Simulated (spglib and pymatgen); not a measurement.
Space group Pnma (No. 62); a = 7.497 Å, b = 4.515 Å, c = 8.977 Å, α = β = γ = 90.00°

| atom | site | symmetry | x | y | z |
|---|---|---|---|---|---|
| Eu | 4c | .m. | 0.2463 | 0.2500 | 0.8894 |
| Cl | 4c | .m. | 0.0191 | 0.2500 | 0.1633 |
| Cl | 4c | .m. | 0.1419 | 0.2500 | 0.5758 |

**Question.** Which reflections appear in the electron diffraction pattern down [101]?

**Answer.** one of each Friedel pair, out to 0.70 1/Å (kinematic intensities, thin crystal, no double diffraction; above 0.5 % of the strongest):

```json
[
 {"hkl": "1 1 -1", "g (1/Å)": "0.282", "d (Å)": "3.552", "I (%)": "13"},
 {"hkl": "1 -1 -1", "g (1/Å)": "0.282", "d (Å)": "3.552", "I (%)": "13"},
 {"hkl": "2 0 -2", "g (1/Å)": "0.348", "d (Å)": "2.877", "I (%)": "7.7"},
 {"hkl": "2 1 -2", "g (1/Å)": "0.412", "d (Å)": "2.426", "I (%)": "1.4"},
 {"hkl": "2 -1 -2", "g (1/Å)": "0.412", "d (Å)": "2.426", "I (%)": "1.4"},
 {"hkl": "020", "g (1/Å)": "0.443", "d (Å)": "2.258", "I (%)": "100"},
 {"hkl": "3 0 -3", "g (1/Å)": "0.521", "d (Å)": "1.918", "I (%)": "2.1"},
 {"hkl": "2 2 -2", "g (1/Å)": "0.563", "d (Å)": "1.776", "I (%)": "3.3"},
 {"hkl": "2 -2 -2", "g (1/Å)": "0.563", "d (Å)": "1.776", "I (%)": "3.3"},
 {"hkl": "3 1 -3", "g (1/Å)": "0.566", "d (Å)": "1.765", "I (%)": "1.8"},
 {"hkl": "3 -1 -3", "g (1/Å)": "0.566", "d (Å)": "1.765", "I (%)": "1.8"},
 {"hkl": "3 2 -3", "g (1/Å)": "0.684", "d (Å)": "1.462", "I (%)": "1.1"},
 {"hkl": "3 -2 -3", "g (1/Å)": "0.684", "d (Å)": "1.462", "I (%)": "1.1"},
 {"hkl": "1 3 -1", "g (1/Å)": "0.687", "d (Å)": "1.456", "I (%)": "3.4"},
 {"hkl": "1 -3 -1", "g (1/Å)": "0.687", "d (Å)": "1.456", "I (%)": "3.4"},
 {"hkl": "4 0 -4", "g (1/Å)": "0.695", "d (Å)": "1.439", "I (%)": "13"}
]
```

Coordinates from mp-22887 of the Materials Project (computed, not measured). (spglib and pymatgen; tolerance 0.01 Å.)
